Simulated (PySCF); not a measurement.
Gas-phase reaction: 3 CH3SH + 3 H + C3H3 (propargyl) = 3 (CH3)2S

Energies from PySCF, thermal terms from the rigid-rotor harmonic-oscillator model, ideal gas at 1 bar. † marks an energy on the PBE0/def2-TZVP geometry and frequencies. CCSD(T) freezes the core. Open shells (unrestricted): H (multiplicity 2), C3H3 (propargyl) (multiplicity 2); the rest are closed-shell singlets. B3LYP is the form with VWN-RPA correlation. CCSD(T) isn't extrapolated to the basis-set limit. Warning, large T1 diagnostic: C3H3 (propargyl) (CCSD(T)/def2-SVP†). Warning, spin contamination: C3H3 (propargyl) (CCSD(T)/def2-SVP†).

| level | ΔH°(298 K), kJ |
|---|---|
| B3LYP/def2-TZVP† | ___ |
| BLYP/def2-TZVP† | -973 |
| CCSD(T)/def2-SVP† | -996 |
| PBE0/def2-SVP† | -1034 |
| ωB97M-V/def2-TZVP† | ___ |

**Question.** Some entries are withheld; supply them.

**Answer.** 
- B3LYP/def2-TZVP†, ΔH°(298 K), kJ: -1013
- ωB97M-V/def2-TZVP†, ΔH°(298 K), kJ: -1054
